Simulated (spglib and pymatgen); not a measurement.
Consider the following.

```xyz
18
Lattice="5.1480 0.0000 0.0000 -2.5740 4.4583 0.0000 0.0000 0.0000 9.8702" Properties=species:S:1:pos:R:3 pbc="T T T"
Li     0.0000     2.9722     2.4675
Li     2.5740     1.4861     7.4026
Ca     0.0000     0.0000     0.0000
Ca     0.0000     0.0000     4.9351
Ni     0.0000     2.9722     7.4026
Ni     2.5740     1.4861     2.4675
F      1.8395     0.0843     1.3850
F      0.7345     4.3740     8.4852
F      4.1553     1.5509     1.3850
F     -1.5813     2.9074     8.4852
F      1.7273     2.8231     1.3850
F      0.8467     1.6352     8.4852
F      3.4207     2.8231     3.5501
F     -0.8467     1.6352     6.3201
F      3.3085     0.0843     3.5501
F     -0.7345     4.3740     6.3201
F      0.9927     1.5509     3.5501
F      1.5813     2.9074     6.3201
```

Task: What is the symmetry of this crystal? Give space group, standard cell and sites.

Result: Trigonal, point group -3m, Pearson symbol hP18; the primitive cell holds 18 atoms. Sites, in one of the equivalent choices of origin:

Space group P-31c (No. 163); a = b = 5.1480 Å, c = 9.8702 Å, α = β = 90.00°, γ = 120.00°

```
atom  site  symmetry       x       y       z
----  ----  --------  ------  ------  ------
Li      2c       3.2  0.3333  0.6667  0.2500
Ca      2b      -3..  0.0000  0.0000  0.0000
Ni      2d       3.2  0.6667  0.3333  0.2500
F      12i         1  0.3668  0.0189  0.1403
```

Coordinates from mp-559584 of the Materials Project (computed, not measured). Worked out with spglib and pymatgen to 0.01 Å.
